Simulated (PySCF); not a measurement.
A structure optimised at PBE0-D3(BJ)/def2-SVP, used in a PySCF frequency run:

```xyz
4

Te     0.4793    -0.0299     0.6996
Cl     1.3573    -1.7509    -0.7047
Se    -1.3410     0.9214    -0.7095
H     -2.4047    -0.0072    -0.2783
```

Problem. Write its SMILES and formula.

Solution. Cl[Te][SeH], ClHSeTe

Problem. What are its rotational constants (standard atomic weights)?

Solution. 4.0726, 1.2155, 0.94355 GHz
